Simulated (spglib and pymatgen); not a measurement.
Er$_{5}$BiPd$_{2}$: a form to analyse

Data:

```yaml
crystal:
  lattice:
    - [-3.85207, 3.85207, 6.78620]
    - [3.85207, -3.85207, 6.78620]
    - [3.85207, 3.85207, -6.78620]
  atoms:
    - { symbol: Er, position: [0.00000, 0.00000, 0.00000] }
    - { symbol: Er, position: [0.50000, 0.50000, 0.00000] }
    - { symbol: Er, position: [0.79382, 0.29382, 0.80742] }
    - { symbol: Er, position: [0.20618, 0.70618, 0.19258] }
    - { symbol: Er, position: [0.29382, 0.48640, 0.50000] }
    - { symbol: Er, position: [0.70618, 0.51360, 0.50000] }
    - { symbol: Er, position: [0.48640, 0.98640, 0.19258] }
    - { symbol: Er, position: [0.51360, 0.01360, 0.80742] }
    - { symbol: Er, position: [0.98640, 0.79382, 0.50000] }
    - { symbol: Er, position: [0.01360, 0.20618, 0.50000] }
    - { symbol: Bi, position: [0.25000, 0.25000, 0.00000] }
    - { symbol: Bi, position: [0.75000, 0.75000, 0.00000] }
    - { symbol: Pd, position: [0.13837, 0.63837, 0.77674] }
    - { symbol: Pd, position: [0.86163, 0.36163, 0.22326] }
    - { symbol: Pd, position: [0.63837, 0.86163, 0.50000] }
    - { symbol: Pd, position: [0.36163, 0.13837, 0.50000] }
```

Problem. Determine the space group and list the independent atoms.

Solution. Tetragonal, point group 4/mmm, Pearson symbol tI32; the primitive cell holds 16 atoms. Sites, in one of the equivalent choices of origin:

Space group I4/mcm (No. 140); a = 7.704 Å, b = 7.704 Å, c = 13.572 Å, α = 90.00°, β = 90.00°, γ = 90.00°

| atom | site | symmetry | x | y | z |
|---|---|---|---|---|---|
| Er | 4c | 4/m.. | 0.0000 | 0.0000 | 0.0000 |
| Er | 16l | ..m | 0.3463 | 0.1537 | 0.1401 |
| Bi | 4a | 422 | 0.0000 | 0.0000 | 0.2500 |
| Pd | 8h | m.2m | 0.1384 | 0.3616 | 0.0000 |

Coordinates from mp-1213208 of the Materials Project (computed, not measured). Analysis: spglib and pymatgen, 0.01 Å.
